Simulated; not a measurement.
Species: bromo(trihydroxy)silane, sum formula H3SiO3Br, charge 0, multiplicity 1. 
Coordinates optimised at B3LYP-D3(BJ)/def2-TZVP:
```
Si
O 1 1.6237
H 2 0.9607 1 118.73
O 1 1.6237 2 109.65 3 66.22
H 4 0.9607 1 118.73 2 -173.34
O 1 1.6237 2 109.65 3 -173.34
H 6 0.9607 1 118.73 2 66.22
Br 1 2.2457 2 109.29 3 -53.56
```
Charge 0, spin multiplicity 1.

CCSD(T) with the program in growing basis sets, 32 correlated electrons. Correlated levels leave the core frozen unless marked. Open shells are spin-unrestricted. No spin-orbit coupling. The frozen core is the preceding noble-gas configuration, with the filled d and f shells of earlier blocks. Non-relativistic. Costs are ratios of core time to the smallest set, on shared machines of one kind, and rough; they hold the program's checks for lower states.

```
basis       functions  cost over smallest  E(corr) (Eh)  electronic atomisation energy (kcal/mol)
----------  ---------  ------------------  ------------  ----------------------------------------
def2-SVP          107                  1×       -0.8087                                     683.6
def2-TZVPP        225                 20×       -1.0513                                     734.3
```

Formally CCSD grows as o²v⁴ and (T) as o³v⁴; with o = 16 and v going from 69 to 187 both grow 54-fold in the last step, while integrals and the mean field grow more slowly. That step adds 242.6 mEh of correlation energy and 50.7 kcal/mol to the atomisation energy.
